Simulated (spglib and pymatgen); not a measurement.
MnS in F-43m

Space group F-43m (No. 216); a = 4.9469 Å, b = 4.9469 Å, c = 4.9469 Å, α = 90.00°, β = 90.00°, γ = 90.00°

```csv
atom,site,symmetry,x,y,z
Mn,4a,-43m,0.0000,0.0000,0.0000
S,4c,-43m,0.2500,0.2500,0.2500
```

### Question
Do the factor-group analysis of the Γ-point phonons.

### Answer
Point group -43m, 2 atoms in the primitive cell, 6 modes. Γ = 2T2. Acoustic: T2. IR active: T2. Raman active: T2. Silent: none. (Labels as in phonopy's character tables, standard setting.)

The structure is the DFT-relaxed one (GGA, GGA+U or r2SCAN) of Materials Project entry mp-1783. (spglib and pymatgen; tolerance 0.01 Å.)
